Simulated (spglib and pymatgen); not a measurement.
A powder of Rb2DyAgCl6 is cubic.

Simulated powder pattern, Cu Kα, λ = 1.54184 Å (kinematic, ideal powder, no thermal factors, no anomalous dispersion; the 18 strongest lines at most, above 1 %, up to 2θ = 90°):

| 2θ (°) | I/Imax (%) |
|---|---|
| 14.25 | 4.3 |
| 16.47 | 26 |
| 23.37 | 100 |
| 28.73 | 4.2 |
| 33.29 | 65 |
| 37.36 | 13 |
| 41.08 | 47 |
| 47.80 | 44 |
| 50.90 | 6.2 |
| 53.86 | 21 |
| 59.49 | 15 |
| 64.81 | 24 |
| 69.91 | 6.7 |
| 72.39 | 3.3 |
| 74.84 | 12 |
| 79.66 | 19 |
| 84.41 | 6.0 |
| 89.12 | 15 |

### Question
Assign Miller indices and find the cell.

### Answer
With 1/d² = (h² + k² + l²)/a², the values of sin²θ stand in the ratios 3 : 4 : 8 : 12 : 16 : 20 : 24 : 32 : 36 : 40 : 48 : 56 : 64 : 68 : 72 : 80 : 88 : 96. Centring F, a = b = c = 10.7648 Å, α = β = γ = 90.00°. Lines: 14.25° (111), 16.47° (200), 23.37° (220), 28.73° (222), 33.29° (400), 37.36° (420), 41.08° (422), 47.80° (440), 50.90° (442)+(600), 53.86° (620), 59.49° (444), 64.81° (642), 69.91° (800), 72.39° (644)+(820), 74.84° (822)+(660), 79.66° (840), 84.41° (664), 89.12° (844). The structure behind the pattern has space group Fm-3m (No. 225); the lines alone need not fix it.

Coordinates from mp-1111733 of the Materials Project (computed, not measured). (spglib and pymatgen; tolerance 0.01 Å.)
